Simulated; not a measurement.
**GeN (built on the sites of a database entry of GeP): phonons and vibrational spectra**

How does GeN (built on the sites of a database entry of GeP) vibrate, and is this structure a minimum?

Method: DFT PBEsol, scalar-relativistic, plane waves, PAW.

The structure was built from a prototype and need not be the compound's stable phase.

## (1) The structure

It takes space group F-43m (No. 216, cubic). Conventional cell: a = 5.218 Å, b = 5.218 Å, c = 5.218 Å, α = 90.00°, β = 90.00°, γ = 90.00°. Ge has 4 N at 2.26 Å nearest. N has 4 Ge at 2.26 Å nearest. Farther neighbours and most contacts between anions are not listed.

## (2) Rough relaxation

A rough relaxation comes first, because large forces or stress need no tight tolerances yet.

Contents of input.yaml:

```yaml
crystal:
  lattice:
    - [0.0, 2.60924, 2.60924]
    - [2.60924, 0.0, 2.60924]
    - [2.60924, 2.60924, 0.0]
  atoms:
    - { symbol: Ge, position: [0.0, 0.0, 0.0] }
    - { symbol: "N", position: [0.75, 0.75, 0.75] }
kpoints:
  mp_grid: { grid: [6, 6, 6] }
hamiltonian:
  xc: pbesol
scf:
  occupations: { method: gaussian, width: 0.1 }
output:
  forces: true
  stress: true
  eigenvalues: true
relax:
  adjacent_minimum: "off"
  f_tol: 0.05
  max_steps: 80
  cell: { stress_tol: 0.5 }
```

Launch:

```
> dft run input.yaml --threads 4 --pin off --max-ram 7168MiB --backend cpu --events-out ev --progress --plain --runs-dir out
```

Numbers of over 12 decimals in the logs are rounded to 6 here.

The program printed:

```text
The last accepted step is kept in <dir> (removed where the run ends without a failure and the disk answers)
Engine: dft, aarch64-unknown-linux-gnu
Pseudopotentials: kind: paw
Pseudopotential: Ge, paw, valence charge 14, recommended cutoff 420 eV (normal), Ge.paw
Pseudopotential: N, paw, valence charge 5, recommended cutoff 420 eV (normal), N.paw
Functional definition: PBEsol
  exchange = pbesol_x
[...]
--- Relaxed structure (4 steps of the walk, 4 accepted, 1 SCFs on fresh bases) ---
  F+E_penalty+E_count = -4630.97142045 eV   max|allowed force component| = 2.683e-16 eV/Å   (the final SCF, on the basis selected at the relaxed cell)
  cell:  # Å, volume = 25.9055 Å³
    - [0, 2.348481, 2.348481]
    - [2.348481, 0, 2.348481]
    - [2.348481, 2.348481, 0]
  atoms:
    - { symbol: Ge, position: [0, 0, 0] }
    - { symbol: N, position: [0.750000, 0.750000, 0.75] }
[key lines of the parts left out:]
SCF converged after 6 iterations
Free energy (F): -4630.971420 eV
Fermi energy:    11.645716 eV
P = ⅓ Tr σ = 0.1021 GPa (1.021 kbar)
```

It took 1.9 s on 4 threads of Arm Neoverse V1, shared host; peak memory 0.31 GiB; 5.8 s of CPU time.

This run has no spin polarisation although its electron count is odd.

Relaxation path:

```csv
step,energy less that of the first step (eV),largest force component (eV/Å),pressure (GPa),volume (Å³)
1,0.0000,0.0000,-18.09,35.53
2,-0.4680,0.0000,-10.24,30.58
3,-0.6289,0.0000,-0.54,26.12
4,-0.6294,0.0000,0.46,25.91
5*,-0.6235,0.0000,0.10,25.91
```

Relaxation steps marked * repeat the geometry before them on a plane-wave basis chosen anew for their cell, so energy and pressure can jump there.

The run keeps the 24 symmetry operations that it works with, so distortions that break them were not tested.

```csv
"conventional cell, symmetrised",before,after,change
a (Å),5.218,4.697,-10.0 %
b (Å),5.218,4.697,-10.0 %
c (Å),5.218,4.697,-10.0 %
volume (Å³/atom),17.76,12.95,-27.1 %
```

Final coordinates:

```
Ge N
1.0
     0.00000    2.34848    2.34848
     2.34848    0.00000    2.34848
     2.34848    2.34848    0.00000
Ge N
1 1
Direct
  0.00000 0.00000 0.00000
  0.75000 0.75000 0.75000
```

This step gave:

```yaml
pressure: 0.1021 GPa
volume_per_atom: 12.95 Å³
gap_on_the_k_mesh: 0 eV
```

In this step the volume went from 17.76 to 12.95 Å³/atom.

## (3) Bringing the structure to rest

The cell and atoms are relaxed, since residual forces and stress would shift the frequencies.

Contents of input.yaml:

```yaml
crystal:
  lattice:
    - [0.0, 2.3484810873, 2.3484810873]
    - [2.3484810873, 0.0, 2.3484810873]
    - [2.3484810873, 2.3484810873, 0.0]
  atoms:
    - { symbol: Ge, position: [0.0, 0.0, 0.0] }
    - { symbol: "N", position: [0.75, 0.75, 0.75] }
kpoints:
  mp_grid: { grid: [14, 14, 14] }
hamiltonian:
  xc: pbesol
scf:
  occupations: { method: gaussian, width: 0.1 }
output:
  forces: true
  stress: true
  eigenvalues: true
  write_density: true
  write_potential: true
  elf: true
  volumetric_format: npy
relax:
  adjacent_minimum: "off"
  f_tol: 0.005
  max_steps: 80
  cell: { stress_tol: 0.05 }
```

The program printed:

```text
[...]
Crystal: 2 atoms, lattice volume = 25.905 Å³
Basis set: ecut = 420 eV, 531 PW (Γ), exchange–correlation on 48×48×48 points (8 copies of the dense FFT grid, shifted against one another)
Bands: 14, of which v1, the nominal top of the filled ones, is band 10 counted from 1 (9 counted from 0)
Symmetry: 24 space group operations
[...]
k-points: 104 of 2744 (time reversal used)
[...]
SCF iter   1: F=—  HF=-4631.027759 eV  |F-HF|=—  |Δ(HF+E_count)|=         —  Δρ=2.31e-2  dr2=1.71e-1  ethr=1.77e-3  ⟨swp⟩=5.1  Hψ=7779  notcnv=0
[...]
SCF iter   6: F=-4630.985442 eV  HF=-4630.985442 eV  |F-HF|=2.80e-8  |Δ(HF+E_count)|=   7.31e-7  Δρ=1.55e-5  dr2=1.93e-8  ethr=5.26e-10  ⟨swp⟩=8.5  Hψ=9721  notcnv=0
SCF 1 converged in 6 iterations: F = -4630.985442 eV  dr2 = 1.93e-8
[...]
relax step   1: F+E_penalty+E_count = -4630.98544205 eV  Δ(F+E_penalty+E_count) = +0.000e0 eV  max|allowed force component| = 4.256e-16 eV/Å  Δτ_max = 0.0000 Å  P = +1.362 GPa  Ω = 25.905 Å³  (6 SCF iters, dr2 threshold 1.00e-7 eV, accepted)
Crystal: 2 atoms, lattice volume = 26.065 Å³
[...]
SCF iter   6: F=-4630.986053 eV  HF=-4630.986053 eV  |F-HF|=5.46e-12  |Δ(HF+E_count)|=  1.47e-10  Δρ=2.20e-7  dr2=4.70e-12  ethr=1.18e-12  ⟨swp⟩=3.4  Hψ=5881  notcnv=0
SCF 2 converged in 6 iterations: F = -4630.986053 eV  dr2 = 4.70e-12
relax step   2: F+E_penalty+E_count = -4630.98605315 eV  Δ(F+E_penalty+E_count) = -6.111e-4 eV  max|allowed force component| = 2.498e-16 eV/Å  Δτ_max = 0.0000 Å  P = +0.622 GPa  Ω = 26.065 Å³  energy of the carried Pulay correction = -3.739e-4 eV  (6 SCF iters, dr2 threshold 2.00e-7 eV, accepted)
Crystal: 2 atoms, lattice volume = 26.201 Å³
[...]
SCF iter   6: F=-4630.986006 eV  HF=-4630.986006 eV  |F-HF|=3.64e-12  |Δ(HF+E_count)|=  9.55e-11  Δρ=1.80e-7  dr2=3.54e-12  ethr=1.00e-12  ⟨swp⟩=3.5  Hψ=5886  notcnv=0
SCF 3 converged in 6 iterations: F = -4630.986006 eV  dr2 = 3.54e-12
relax step   3: F+E_penalty+E_count = -4630.98600555 eV  Δ(F+E_penalty+E_count) = +4.760e-5 eV  max|allowed force component| = 1.989e-16 eV/Å  Δτ_max = 0.0000 Å  P = +0.016 GPa  Ω = 26.201 Å³  energy of the carried Pulay correction = -6.900e-4 eV  (6 SCF iters, dr2 threshold 2.00e-7 eV, accepted)
[...]
relax step   4: F+E_penalty+E_count = -4630.98670246 eV  Δ(F+E_penalty+E_count) = -6.969e-4 eV  max|allowed force component| = 1.943e-16 eV/Å  Δτ_max = 0.0000 Å  P = +0.054 GPa  Ω = 26.201 Å³  stress off target by 5.40e-2 GPa  SCF on the basis re-selected at this cell (its energy is not comparable with the rows above)  (6 SCF iters)
[...]
relax step   5: F+E_penalty+E_count = -4630.98667632 eV  Δ(F+E_penalty+E_count) = +2.613e-5 eV  max|allowed force component| = 3.608e-16 eV/Å  Δτ_max = 0.0000 Å  P = +0.002 GPa  Ω = 26.213 Å³  energy of the carried Pulay correction = -2.825e-5 eV  (6 SCF iters, accepted)
[...]
SCF iter   1: F=—  HF=-4630.986697 eV  |F-HF|=—  |Δ(HF+E_count)|=         —  Δρ=1.83e-6  dr2=1.45e-10  ethr=7.10e-8  ⟨swp⟩=2.9  Hψ=10905  notcnv=0
eigensolver tolerance schedule: the retry pair's looser diagonalisation over-reported the residual by 93168.15 of it (diagonalisation noise at an unbounded share of the residual, at the tolerance the schedule requests for it); recorded, not acted on — ethr = c·dr2/N_el stays at c = 1.0e-1
SCF iter   2: F=—  HF=-4630.986699 eV  |F-HF|=—  |Δ(HF+E_count)|=   2.42e-6  Δρ=9.60e-7  dr2=4.98e-11  ethr=1.00e-12  ⟨swp⟩=3.2  Hψ=3244  notcnv=0
[...]
SCF iter   7: F=-4630.986699 eV  HF=-4630.986699 eV  |F-HF|=9.09e-13  |Δ(HF+E_count)|=  9.09e-13  Δρ=9.94e-10  dr2=1.11e-16  ethr=1.00e-12  ⟨swp⟩=1.8  Hψ=3729  notcnv=0
SCF 6 converged in 7 iterations: F = -4630.986699 eV  dr2 = 1.11e-16
relax step   6: F+E_penalty+E_count = -4630.98669915 eV  Δ(F+E_penalty+E_count) = -2.282e-5 eV  max|allowed force component| = 3.423e-16 eV/Å  Δτ_max = 0.0000 Å  P = +0.002 GPa  Ω = 26.213 Å³  stress off target by 2.37e-3 GPa  SCF on the basis re-selected at this cell (its energy is not comparable with the rows above)  (7 SCF iters)
[...]
SCF converged after 7 iterations
Free energy (F): -4630.986699 eV
[...]
Internal energy: -4630.980919 eV  (E = F + TS)
E sigma→0 (E₀):  -4630.983809 eV
Entropy (-TS):   -0.005780 eV (-2.890 meV/atom)
Fermi energy:    11.617639 eV
[...]
--- Stress (GPa, compression-positive) ---
        0.002372      -0.000000      -0.000000
       -0.000000       0.002372       0.000000
       -0.000000      -0.000000       0.002372
  P = ⅓ Tr σ = 0.0024 GPa (0.024 kbar)
--- Band table (eV; the first three rows and the last of 104) ---
  k-point 0: bands = [... 6 lower, 7.6168, 7.6168, 7.6168, 7.6457, 15.4667, 15.4667, 15.4667, 21.5972]
  k-point 1: bands = [... 6 lower, 6.4834, 7.5636, 7.5636, 8.6364, 15.2639, 15.5514, 15.5514, 22.0457]
  k-point 2: bands = [... 6 lower, 5.2473, 7.4213, 7.4213, 9.4282, 14.9104, 15.7596, 15.7596, 22.7137]
  k-point 103: bands = [... 6 lower, 1.1131, 4.3549, 4.4540, 13.0679, 13.5250, 16.0254, 18.2224, 19.7515]
--- Relaxed structure (4 steps of the walk, 4 accepted, 2 SCFs on fresh bases) ---
[...]
cell:  # Å, volume = 26.2128 Å³
    - [0, 2.357731, 2.357731]
    - [2.357731, 0, 2.357731]
    - [2.357731, 2.357731, 0]
  atoms:
    - { symbol: Ge, position: [0, 0, 0] }
    - { symbol: N, position: [0.750000, 0.750000, 0.750000] }
```

Elapsed: 6.9 s, on 4 threads; peak memory 0.37 GiB; 25 s of CPU time.

Step by step:

```csv
step,energy less that of the first step (eV),largest force component (eV/Å),pressure (GPa),volume (Å³)
1,0.0000,0.0000,1.36,25.91
2,-0.0006,0.0000,0.62,26.07
3,-0.0006,0.0000,0.02,26.20
4*,-0.0013,0.0000,0.05,26.20
5,-0.0012,0.0000,0.00,26.21
6*,-0.0013,0.0000,0.00,26.21
```

Relaxation steps marked * repeat the geometry before them on a plane-wave basis chosen anew for their cell, so energy and pressure can jump there.

The run keeps the 24 symmetry operations that it works with, so distortions that break them were not tested.

```csv
"conventional cell, symmetrised",before,after,change
a (Å),4.697,4.715,+0.4 %
b (Å),4.697,4.715,+0.4 %
c (Å),4.697,4.715,+0.4 %
volume (Å³/atom),12.95,13.11,+1.2 %
```

The relaxed structure:

```cif
data_structure
_symmetry_space_group_name_H-M 'P 1'
_symmetry_Int_Tables_number 1
_cell_length_a 3.3343
_cell_length_b 3.3343
_cell_length_c 3.3343
_cell_angle_alpha 60.000
_cell_angle_beta 60.000
_cell_angle_gamma 60.000
_cell_volume 26.21
loop_
_atom_site_label
_atom_site_type_symbol
_atom_site_fract_x
_atom_site_fract_y
_atom_site_fract_z
_atom_site_occupancy
Ge1 Ge 0.00000 0.00000 0.00000 1
N2 N 0.75000 0.75000 0.75000 1
```

Numbers from this step:

```
pressure        : 0.002372 GPa
volume per atom : 13.11 Å³
```

Valence density in the ac plane of a cell with a along [110], b along [-110] and c along [001] of the cube at fractional y = 0.000, with atoms of Ge and N within 0.2 Å of it. It is the smooth field of the valence electrons, not physical close to the nuclei.

Ten steps, logarithmic in the rise over the least value, from '0' (0 e/Å³) to '9' (39 e/Å³), each cell a mean:
```
8520000258731000137
4210000124310000013
1100000011100000001
0000000000000000000
0000000000000000000
0000000000000000000
0000110000000010000
0001221000001222100
0013443100002343200
0123443210012454210
2123443212212444212
6422222246522222225
9621111269841111148
```
Columns run along a (6.7 Å), rows up along c (4.7 Å), edges of the conventional cell, whose origin can differ from the input's. Atoms in or near the plane, at fractional coordinates: Ge at (0.50, 0.00), Ge at (0.00, 0.00), N at (0.75, 0.25), N at (0.25, 0.25).

Electrostatic potential energy in the ac plane of a cell with a along [110], b along [-110] and c along [001] of the cube at fractional y = 0.000, with atoms of Ge and N within 0.2 Å of it. With pseudopotentials it is smooth inside the atoms' cores, unlike the true potential.

Ten even steps from '0' (-44 eV) to '9' (14 eV), each cell a mean:
```
1368998531247999742
4579999754468999864
7899999987789999987
9999999999999999999
9999999999999999999
9999999999999999999
9999999999999999999
9999779999999878999
9996116999998313899
8983003898896001798
5785115875677313776
3468778643358878853
1258998521247999741
```
Columns run along a (6.7 Å; values clipped at the 3rd and 97th percentile), rows up along c (4.7 Å), edges of the conventional cell, whose origin can differ from the input's. Atoms in or near the plane, at fractional coordinates: Ge at (0.50, 0.00), Ge at (0.00, 0.00), N at (0.75, 0.25), N at (0.25, 0.25).

ELF in the ac plane of a cell with a along [110], b along [-110] and c along [001] of the cube at fractional y = 0.000, with atoms of Ge and N within 0.2 Å of it. It is the smooth field of the valence electrons, not physical close to the nuclei.

Values, 7 rows by 16 columns, each cell a mean:
```
0.13 0.27 0.33 0.22 0.18 0.29 0.32 0.17 0.13 0.27 0.33 0.22 0.18 0.29 0.32 0.17
0.27 0.26 0.21 0.15 0.14 0.18 0.24 0.27 0.27 0.26 0.21 0.15 0.14 0.18 0.24 0.27
0.07 0.06 0.09 0.13 0.14 0.11 0.07 0.06 0.07 0.06 0.09 0.13 0.14 0.11 0.07 0.06
0.03 0.06 0.21 0.37 0.41 0.28 0.11 0.04 0.03 0.06 0.21 0.37 0.41 0.28 0.11 0.04
0.12 0.26 0.64 0.69 0.64 0.71 0.41 0.14 0.12 0.26 0.64 0.69 0.64 0.71 0.41 0.14
0.30 0.41 0.74 0.65 0.53 0.78 0.53 0.32 0.30 0.41 0.74 0.65 0.53 0.78 0.53 0.32
0.10 0.23 0.43 0.55 0.56 0.50 0.32 0.11 0.10 0.23 0.43 0.55 0.56 0.50 0.32 0.11
```
Columns run along a (6.7 Å), rows up along c (4.7 Å), edges of the conventional cell, whose origin can differ from the input's. Atoms in or near the plane, at fractional coordinates: Ge at (0.50, 0.00), Ge at (0.00, 0.00), N at (0.75, 0.25), N at (0.25, 0.25).

In this step the volume went from 12.95 to 13.11 Å³/atom.

## (4) Relaxing to small forces for the phonons

Phonons need a cell at rest on their own settings, so the relaxation is repeated with tight tolerances on forces and stress on the k mesh and occupations of the first response run.

Contents of input.yaml:

```yaml
crystal:
  lattice:
    - [0.0, 2.357731331, 2.357731331]
    - [2.357731331, 0.0, 2.357731331]
    - [2.357731331, 2.357731331, 0.0]
  atoms:
    - { symbol: Ge, position: [0.0, 0.0, 0.0] }
    - { symbol: "N", position: [0.75, 0.75, 0.75] }
kpoints:
  mp_grid: { grid: [16, 16, 16] }
hamiltonian:
  xc: pbesol
scf:
  occupations: { method: methfessel_paxton, width: 0.15 }
output:
  forces: true
  stress: true
  eigenvalues: true
relax:
  adjacent_minimum: "off"
  f_tol: 0.001
  max_steps: 60
  cell: { stress_tol: 0.01 }
```

The program printed:

```text
[...]
Crystal: 2 atoms, lattice volume = 26.213 Å³
Basis set: ecut = 420 eV, 531 PW (Γ), exchange–correlation on 48×48×48 points (8 copies of the dense FFT grid, shifted against one another)
Bands: 14, of which v1, the nominal top of the filled ones, is band 10 counted from 1 (9 counted from 0)
Symmetry: 24 space group operations
[...]
k-points: 145 of 4096 (time reversal used)
[...]
k-point 144: bands = [... 6 lower, 1.0657, 4.2599, 4.3679, 13.2416, 13.4685, 15.5869, 18.0852, 19.6318]
--- Relaxed structure (4 steps of the walk, 4 accepted, 2 SCFs on fresh bases) ---
[...]
cell:  # Å, volume = 26.4010 Å³
    - [0, 2.363362, 2.363362]
    - [2.363362, 0, 2.363362]
    - [2.363362, 2.363362, 0]
  atoms:
    - { symbol: Ge, position: [0, 0, 0] }
    - { symbol: N, position: [0.75, 0.75, 0.75] }
[key lines of the parts left out:]
SCF converged after 5 iterations
Free energy (F): -4630.980944 eV
Fermi energy:    11.446550 eV
P = ⅓ Tr σ = 0.0009 GPa (0.009 kbar)
```

Wall time 8.2 s (4 threads); peak memory 0.39 GiB; 30 s of CPU time.

Relaxation path:

```csv
step,energy less that of the first step (eV),largest force component (eV/Å),pressure (GPa),volume (Å³)
1,0.0000,0.0000,0.72,26.21
2,-0.0001,0.0000,0.37,26.30
3,0.0000,0.0000,0.00,26.39
4*,-0.0004,0.0000,0.03,26.39
5,-0.0004,0.0000,0.00,26.40
6*,-0.0004,0.0000,0.00,26.40
```

Relaxation steps marked * repeat the geometry before them on a plane-wave basis chosen anew for their cell, so energy and pressure can jump there.

The run keeps the 24 symmetry operations that it works with, so distortions that break them were not tested.

```csv
"conventional cell, symmetrised",before,after,change
a (Å),4.715,4.727,+0.2 %
b (Å),4.715,4.727,+0.2 %
c (Å),4.715,4.727,+0.2 %
volume (Å³/atom),13.11,13.20,+0.7 %
```

Final coordinates:

```xyz
2
Lattice="0.0000 2.3634 2.3634 2.3634 0.0000 2.3634 2.3634 2.3634 0.0000" Properties=species:S:1:pos:R:3 pbc="T T T"
Ge    0.0000    0.0000    0.0000
N     3.5450    3.5450    3.5450
```

This step gave:

```yaml
pressure: 8.96e-4 GPa
volume_per_atom: 13.20 Å³
```

The forces vanish by symmetry and the pressure is 0.001 GPa, within the tolerances set. The cell now holds 13.20 Å³/atom.

## (5) Linear response at the zone centre

The zone centre comes first: it holds the modes that light can see, as far as symmetry allows. No field response is asked, since the mesh shows no gap.

input.yaml, the sections that differ from step 4:

```yaml
crystal:
  lattice:
    - [0.0, 2.3633615589, 2.3633615589]
    - [2.3633615589, 0.0, 2.3633615589]
    - [2.3633615589, 2.3633615589, 0.0]
  atoms:
    - { symbol: Ge, position: [0.0, 0.0, 0.0] }
    - { symbol: "N", position: [0.75, 0.75, 0.75] }
output:
  eigenvalues: true
phonons:
  method: dfpt
# kpoints, hamiltonian, scf: as in step 4
# relax: removed
```

The program printed:

```text
zone centre: on kpoints.mp_grid the ground state, and the responses unless they are solved on pairs of k-points, stand on 349 of the mesh's 4096 k-points, reduced under 8 symmetry operations, with k and −k counted as one. Each operation leaves every solved displacement unchanged or reverses it
[...]
Crystal: 2 atoms, lattice volume = 26.401 Å³
Basis set: ecut = 420 eV, 531 PW (Γ), exchange–correlation on 48×48×48 points (8 copies of the dense FFT grid, shifted against one another)
Bands: 14, of which v1, the nominal top of the filled ones, is band 10 counted from 1 (9 counted from 0)
Symmetry: 24 space group operations
k-points: 349 of 4096 (irreducible under 8 space group operations, time reversal used)
[...]
SCF iter   1: F=—  HF=-4631.018015 eV  |F-HF|=—  |Δ(HF+E_count)|=         —  Δρ=2.17e-2  dr2=1.54e-1  ethr=1.77e-3  ⟨swp⟩=5.0  Hψ=25503  notcnv=0
[...]
SCF iter   8: F=-4630.980944 eV  HF=-4630.980944 eV  |F-HF|=1.82e-12  |Δ(HF+E_count)|=  1.86e-10  S|Δr|=    0.00e0  Δρ=4.55e-8  dr2=2.11e-13  ethr=1.00e-12  ⟨swp⟩=5.6  Hψ=18745  notcnv=0
SCF 1 converged in 8 iterations: F = -4630.980944 eV  dr2 = 2.11e-13
[...]
DFPT response loops at Γ: preconditioner auto → Kerker (q_TF=auto, 2.583 Å⁻¹) (partly filled bands, converged f_vac=0.002); β = 1.00, the filter's whole step (`scf.mixing.beta` (0.50) is not read by the response loops under this deck's `scf.mixing.preconditioner`; to damp them name `kerker` or `kerker_dos`, under which they read `scf.mixing.beta`, and type it under 1.00, their step now; both keys bind the ground state too); Broyden in place of MSR1
SCF converged after 8 iterations
[...]
Free energy (F): -4630.980944 eV
[...]
Internal energy: -4630.978694 eV  (E = F + TS)
E sigma→0 (E₀):  -4630.980382 eV
Entropy (-TS):   -0.002250 eV (-1.125 meV/atom)
Fermi energy:    11.446550 eV
[...]
--- Band table (eV; the first three rows and the last of 349) ---
  k-point 0: bands = [... 6 lower, 7.5069, 7.5462, 7.5462, 7.5462, 15.3372, 15.3372, 15.3372, 21.4200]
  k-point 1: bands = [... 6 lower, 6.5351, 7.5054, 7.5054, 8.4097, 15.1774, 15.4024, 15.4024, 21.7712]
  k-point 2: bands = [... 6 lower, 5.4714, 7.3933, 7.3933, 9.1378, 14.8622, 15.5707, 15.5707, 22.4516]
  k-point 348: bands = [... 6 lower, 1.0657, 4.2599, 4.3679, 13.2416, 13.4685, 15.5869, 18.0852, 19.6318]
--- Phonons (Γ-DFPT): 2 representative perturbations + reference, on 349 of 4096 k-points (Σ response iterations 7) ---
  k mesh reduced under 8 symmetry operations, with k and −k counted as one. Each operation leaves every solved displacement unchanged or reverses it
  ASR residual: 6.463e-6 → 0.000e0 eV/Å²; symmetrization residual: 8.899e-7 eV/Å²
  ASR residual per site (eV/Å²): 6.46e-6 2.78e-6
  Γ frequencies (cm⁻¹): 0.00 0.00 0.00 339.78 339.78 339.78
  non-analytic LO–TO correction: not included (Born effective charges unavailable; polar crystals: no LO–TO splitting at Γ)
```

Run time: 11 s. Hardware: 4 threads; peak memory 0.66 GiB; 42 s of CPU time.

In the SCF lines HF is the Harris–Foulkes energy and dr2 the Hartree energy of the density residual, in eV; the loop may stop once dr2 is under the threshold and the program's other checks hold. Hψ counts applications of the Hamiltonian.

Numbers from this step:

```
sum-rule residual before enforcement                    : 6.46e-6 eV/Å²
point group                                             : -43m
highest optical mode at the zone centre (no LO-TO term) : 339.8 cm⁻¹
lowest optical zone-centre mode                         : 339.8 cm⁻¹
```

Patterns of degenerate modes are one choice out of their space. Modes at Γ, with each element's share of the kinetic energy:

```csv
mode,frequency (cm⁻¹),symmetry,Ge %,N %
1,0.0,acoustic,84,16
2,0.0,acoustic,84,16
3,0.0,acoustic,84,16
4,339.8,T2,16,84
5,339.8,T2,16,84
6,339.8,T2,16,84
```

Displacements in mode 4 (339.8 cm⁻¹), the largest set to 1:
```
Ge1  0.00 -0.19  0.00
N2   0.00  1.00  0.00
```

Before it was imposed, the acoustic sum rule was missed by 6.5e-6 eV/Å². Small misses are needed for a sound result but don't prove that mesh and cutoff are converged. The lowest optical mode is real, 340 cm⁻¹.

(Part 1 of 2 ends here.)

[Logs are printed without paths, hosts, clocks, repeated set-up lines and the standing remarks that a program may print on its own settings, such as how far it seeks lower states.]

[Hosts, paths, dates, database ids (printed as entryN), source tags and the programs' standing remarks are cut or masked in the printed files.]
